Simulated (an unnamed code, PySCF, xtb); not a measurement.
Gas-phase reaction in SMILES: CC(C)=O + 2 C (CH4) → C=O (CH2O) + 2 CC (C2H6)
Geometries: B3LYP-D3(BJ)/def2-TZVP minima from the unnamed code.
Geometry of the first species:
```
C
O 1 1.2088
C 1 1.5128 2 121.80
H 3 1.0873 1 110.09 2 0.36
H 3 1.0930 4 109.79 1 -121.49
H 3 1.0930 4 109.75 5 -117.13
C 1 1.5128 2 121.80 3 180.00
H 7 1.0873 1 110.09 2 0.36
H 7 1.0930 8 109.79 1 -121.49
H 7 1.0930 8 109.75 9 -117.13
```

Wanted: bond separation energy (enthalpy at 298 K, with B3LYP-D3(BJ) rigid-rotor harmonic-oscillator terms from PySCF), in kcal/mol. Valence correlation only, unless marked. Spin-orbit coupling is left out. Non-relativistic. Basis-set limits of correlation are two-point, X^-3; Hartree-Fock from the larger set. [CCSD(T)-MP2]/basis is that difference in the basis named.

From measured enthalpies of formation at 298 K: 21.1 kcal/mol (CC(C)=O -51.6, ATcT 1.112; C (CH4) -17.8, ATcT 1.112; C=O (CH2O) -26.1, ATcT 1.112; CC (C2H6) -20.0, ATcT 1.112). It holds spin-orbit effects, which the calculations lack, and core correlation, which the frozen-core levels lack.

```json
[
 {"level": "GFN1-xTB", "program": "xtb", "bond separation energy (kcal/mol)": "23.8", "error against measurement": "2.7"},
 {"level": "HF/6-31G", "program": "unnamed code", "bond separation energy (kcal/mol)": "22.0", "error against measurement": "0.9"},
 {"level": "PBE-D3(BJ)/def2-TZVPD", "program": "unnamed code + dftd3", "bond separation energy (kcal/mol)": "21.9", "error against measurement": "0.8"},
 {"level": "BLYP-D4/def2-TZVPD", "program": "unnamed code + dftd4", "bond separation energy (kcal/mol)": "21.4", "error against measurement": "0.3"},
 {"level": "B3LYP-D3(BJ)/def2-TZVPD", "program": "unnamed code + dftd3", "bond separation energy (kcal/mol)": "21.2", "error against measurement": "0.1"},
 {"level": "PBE0/STO-3G", "program": "unnamed code", "bond separation energy (kcal/mol)": "16.8", "error against measurement": "-4.3"},
 {"level": "PBE0/def2-SVP", "program": "unnamed code", "bond separation energy (kcal/mol)": "20.7", "error against measurement": "-0.4"},
 {"level": "PBE0-D3(BJ)/def2-TZVP", "program": "unnamed code + dftd3", "bond separation energy (kcal/mol)": "21.5", "error against measurement": "0.4"},
 {"level": "PBE0-D3(BJ)/def2-TZVPD", "program": "unnamed code + dftd3", "bond separation energy (kcal/mol)": "21.6", "error against measurement": "0.5"},
 {"level": "PBE0/def2-TZVP", "program": "unnamed code", "bond separation energy (kcal/mol)": "21.1", "error against measurement": "0.0"},
 {"level": "HSE06-D3(BJ)/def2-TZVPD", "program": "unnamed code + dftd3", "bond separation energy (kcal/mol)": "21.5", "error against measurement": "0.4"},
 {"level": "CAM-B3LYP/def2-TZVPD", "program": "unnamed code", "bond separation energy (kcal/mol)": "21.2", "error against measurement": "0.1"},
 {"level": "LC-wPBE-D4/def2-TZVPD", "program": "unnamed code + dftd4", "bond separation energy (kcal/mol)": "21.7", "error against measurement": "0.6"},
 {"level": "PBE-QIDH/def2-TZVPD", "program": "unnamed code", "bond separation energy (kcal/mol)": "21.2", "error against measurement": "0.1"},
 {"level": "MP2/cc-pVTZ", "program": "unnamed code", "bond separation energy (kcal/mol)": "20.6", "error against measurement": "-0.5"},
 {"level": "SCS-MP2/6-31G*", "program": "unnamed code", "bond separation energy (kcal/mol)": "20.0", "error against measurement": "-1.1"},
 {"level": "CCSD/6-31G*", "program": "unnamed code", "bond separation energy (kcal/mol)": "19.8", "error against measurement": "-1.3"},
 {"level": "CCSD/cc-pVTZ", "program": "unnamed code", "bond separation energy (kcal/mol)": "19.4", "error against measurement": "-1.7"},
 {"level": "CCSD(T)/6-31G", "program": "unnamed code", "bond separation energy (kcal/mol)": "21.0", "error against measurement": "-0.1"},
 {"level": "CCSD(T)/6-31G*", "program": "unnamed code", "bond separation energy (kcal/mol)": "20.2", "error against measurement": "-0.9"},
 {"level": "RI-MP2/CBS(cc-pVTZ,cc-pVQZ)+[CCSD(T)-MP2]/cc-pVTZ", "program": "unnamed code", "bond separation energy (kcal/mol)": "20.6", "error against measurement": "-0.5"}
]
```
